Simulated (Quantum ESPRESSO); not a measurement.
```
CELL_PARAMETERS angstrom
      1.94206     1.12125     7.04309
     -1.94206     1.12125     7.04309
      0.00000    -2.24250     7.04309
ATOMIC_POSITIONS crystal
  N  0.50000 0.50000 0.50000
  Cl 0.00000 0.00000 0.00000
  Sr 0.76995 0.76995 0.76995
  Sr 0.23005 0.23005 0.23005
```

The PBEsol cell relaxed from Materials Project entry mp-23033 was given an isotropic strain of +1 % on all lattice vectors, and the atoms were relaxed again.

Q: What does PBEsol (pw.x of Quantum ESPRESSO, ONCV potentials, no spin-orbit coupling) give for the electronic structure near the Fermi level?

A: The PBEsol gap is direct, 1.86 eV at F. Another valence extremum on the path lies within 0.02 eV, too close to call.
